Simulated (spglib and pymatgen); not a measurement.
Total pair distribution g(r) of the ideal crystal, all pairs weighted alike, broadened by a Gaussian of σ = 0.08 Å:

```tsv
r (Å)	g(r)
2.4	0.00
2.5	0.03
2.6	0.61
2.7	2.60
2.8	3.17
2.9	2.61
3.0	2.98
3.1	3.11
3.2	2.11
3.3	0.83
3.4	0.19
3.5	0.63
3.6	1.24
3.7	0.72
3.8	0.40
3.9	0.26
4.0	0.17
4.1	0.38
4.2	0.39
4.3	0.71
4.4	0.76
4.5	0.68
4.6	1.32
4.7	2.05
4.8	1.67
4.9	0.46
5.0	0.38
5.1	0.63
5.2	0.67
5.3	1.42
5.4	1.65
5.5	0.85
5.6	0.96
5.7	1.42
5.8	1.34
5.9	1.41
6.0	1.77
```

**Question.** To which candidate does the pair distribution belong?
A. Sc6Al16Pd7, Fm-3m (No. 225), a = b = c = 12.4119 Å, α = β = γ = 90.00°
B. YbSn2Pd, Cmcm (No. 63), a = 4.4416 Å, b = 11.1080 Å, c = 7.5575 Å, α = β = γ = 90.00°
C. ScSnPd, P-62c (No. 190), a = b = 7.4823 Å, c = 7.2417 Å, α = β = 90.00°, γ = 120.00°

**Answer.** C, ScSnPd, P-62c (No. 190), a = b = 7.4823 Å, c = 7.2417 Å, α = β = 90.00°, γ = 120.00°

Other candidates: Sc6Al16Pd7, DFT-relaxed, Materials Project mp-1194261; YbSn2Pd, DFT-relaxed, Materials Project mp-16641.

Coordinates from mp-17092 of the Materials Project (computed, not measured). By spglib and pymatgen, symprec 0.01 Å.
